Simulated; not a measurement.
# GaN in Pm-3n

Space group Pm-3n (No. 223); a = 5.571 Å, b = 5.571 Å, c = 5.571 Å, α = 90.00°, β = 90.00°, γ = 90.00°

| atom | site | symmetry | x | y | z |
|---|---|---|---|---|---|
| Ga | 6c | -4m.2 | 0.0000 | 0.5000 | 0.2500 |
| N | 6d | -4m.2 | 0.0000 | 0.2500 | 0.5000 |

Expand the sites to the full conventional cell.

12 atoms, in fractional coordinates:

```json
[
 {"atom": "Ga", "x": "0.0000", "y": "0.5000", "z": "0.2500"},
 {"atom": "Ga", "x": "0.0000", "y": "0.5000", "z": "0.7500"},
 {"atom": "Ga", "x": "0.2500", "y": "0.0000", "z": "0.5000"},
 {"atom": "Ga", "x": "0.5000", "y": "0.2500", "z": "0.0000"},
 {"atom": "Ga", "x": "0.5000", "y": "0.7500", "z": "0.0000"},
 {"atom": "Ga", "x": "0.7500", "y": "0.0000", "z": "0.5000"},
 {"atom": "N", "x": "0.0000", "y": "0.2500", "z": "0.5000"},
 {"atom": "N", "x": "0.0000", "y": "0.7500", "z": "0.5000"},
 {"atom": "N", "x": "0.2500", "y": "0.5000", "z": "0.0000"},
 {"atom": "N", "x": "0.5000", "y": "0.0000", "z": "0.2500"},
 {"atom": "N", "x": "0.5000", "y": "0.0000", "z": "0.7500"},
 {"atom": "N", "x": "0.7500", "y": "0.5000", "z": "0.0000"}
]
```

Cell and atoms are relaxed ones (PBE, not spin-polarised, no dispersion term). These elements were put into this structure type; it need not be a real phase. Analysis: spglib and pymatgen, 0.01 Å.
